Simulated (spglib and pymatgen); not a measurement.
```cif
data_C4Nd4O16
_chemical_formula_sum 'Nd4 C4 O16'
_space_group_name_H-M_alt 'Pnma'
_space_group_IT_number 62
_space_group_name_Hall '-P 2ac 2n'
_cell_length_a 7.35725
_cell_length_b 4.98975
_cell_length_c 8.45412
_cell_angle_alpha 90.000
_cell_angle_beta 90.000
_cell_angle_gamma 90.000
loop_
_space_group_symop_operation_xyz
  'x, y, z'
  '-x, -y, -z'
  '-x+1/2, -y, z+1/2'
  'x+1/2, y, -z+1/2'
  'x+1/2, -y+1/2, -z+1/2'
  '-x+1/2, y+1/2, z+1/2'
  '-x, y+1/2, -z'
  'x, -y+1/2, z'
loop_
_atom_site_label
_atom_site_type_symbol
_atom_site_symmetry_multiplicity
_atom_site_Wyckoff_symbol
_atom_site_fract_x
_atom_site_fract_y
_atom_site_fract_z
_atom_site_occupancy
Nd1 Nd 4 c 0.14545 0.75000 0.16649 1
C1 C 4 c 0.30325 0.25000 0.32030 1
O1 O 4 c 0.03691 0.25000 0.60009 1
O2 O 4 c 0.20522 0.25000 0.19443 1
O3 O 8 d 0.34892 0.02477 0.38613 1
```

Problem. Compute the powder pattern for Mo Kα radiation (λ = 0.71073 Å).

Solution. Simulated powder pattern, Mo Kα, λ = 0.71073 Å (kinematic, ideal powder, no thermal factors, no anomalous dispersion; the 30 strongest lines at most, above 1 %, up to 2θ = 45°):

```json
[
 {"2θ (°)": "7.34", "I/Imax (%)": "42", "hkl": "(101)"},
 {"2θ (°)": "9.49", "I/Imax (%)": "100", "hkl": "(011)"},
 {"2θ (°)": "9.64", "I/Imax (%)": "32", "hkl": "(002)"},
 {"2θ (°)": "10.99", "I/Imax (%)": "53", "hkl": "(111)"},
 {"2θ (°)": "11.13", "I/Imax (%)": "38", "hkl": "(102)"},
 {"2θ (°)": "12.09", "I/Imax (%)": "49", "hkl": "(201)"},
 {"2θ (°)": "13.79", "I/Imax (%)": "70", "hkl": "(210)"},
 {"2θ (°)": "13.82", "I/Imax (%)": "20", "hkl": "(112)"},
 {"2θ (°)": "15.52", "I/Imax (%)": "30", "hkl": "(103)"},
 {"2θ (°)": "16.38", "I/Imax (%)": "31", "hkl": "(020)"},
 {"2θ (°)": "16.85", "I/Imax (%)": "22", "hkl": "(212)"},
 {"2θ (°)": "17.36", "I/Imax (%)": "25", "hkl": "(301)"},
 {"2θ (°)": "17.56", "I/Imax (%)": "54", "hkl": "(113)"},
 {"2θ (°)": "19.04", "I/Imax (%)": "13", "hkl": "(022)"},
 {"2θ (°)": "19.84", "I/Imax (%)": "50", "hkl": "(122)"},
 {"2θ (°)": "20.15", "I/Imax (%)": "17", "hkl": "(104)"},
 {"2θ (°)": "20.41", "I/Imax (%)": "52", "hkl": "(221)"},
 {"2θ (°)": "20.98", "I/Imax (%)": "30", "hkl": "(312)"},
 {"2θ (°)": "21.77", "I/Imax (%)": "14", "hkl": "(114)"},
 {"2θ (°)": "22.15", "I/Imax (%)": "31", "hkl": "(303)"},
 {"2θ (°)": "22.64", "I/Imax (%)": "14", "hkl": "(123)"},
 {"2θ (°)": "24.26", "I/Imax (%)": "20", "hkl": "(411)"},
 {"2θ (°)": "25.15", "I/Imax (%)": "11", "hkl": "(031)"},
 {"2θ (°)": "26.08", "I/Imax (%)": "13", "hkl": "(124)"},
 {"2θ (°)": "27.67", "I/Imax (%)": "22", "hkl": "(323)"},
 {"2θ (°)": "31.51", "I/Imax (%)": "12", "hkl": "(332)"},
 {"2θ (°)": "31.52", "I/Imax (%)": "13", "hkl": "(225)"},
 {"2θ (°)": "32.44", "I/Imax (%)": "14", "hkl": "(216)"},
 {"2θ (°)": "32.71", "I/Imax (%)": "14", "hkl": "(513)"},
 {"2θ (°)": "34.23", "I/Imax (%)": "12", "hkl": "(415)+(504)"}
]
```

Structure: Materials Project mp-1191793, relaxed with DFT. By spglib and pymatgen, symprec 0.01 Å.
